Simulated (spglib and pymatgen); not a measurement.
## CoBiO3 structure problem

A powder of CoBiO3 is tetragonal.

Simulated powder pattern, Co Kα, λ = 1.79026 Å (kinematic, ideal powder, no thermal factors, no anomalous dispersion; the 18 strongest lines at most, above 1 %, up to 2θ = 90°):

```
2θ (°)  I/Imax (%)
------  ----------
25.73           23
27.81           27
38.25          100
39.74           46
47.95           29
52.88           11
57.46           25
60.79           14
63.97          8.9
65.02          6.7
68.13           21
71.14           36
81.87           13
83.81          2.3
85.65          8.3
88.52           11
```

Q: Assign Miller indices and find the cell.

A: Centring P, a = b = 3.724 Å, c = 4.021 Å, α = β = γ = 90.00°. Lines: 25.73° (001), 27.81° (100), 38.25° (101), 39.74° (110), 47.95° (111), 52.88° (002), 57.46° (200), 60.79° (102), 63.97° (201), 65.02° (210), 68.13° (112), 71.14° (211), 81.87° (202), 83.81° (003), 85.65° (220), 88.52° (212). The structure behind the pattern has space group P4mm (No. 99); the lines alone need not fix it.

Coordinates from mp-545522 of the Materials Project (computed, not measured). By spglib and pymatgen, symprec 0.01 Å.
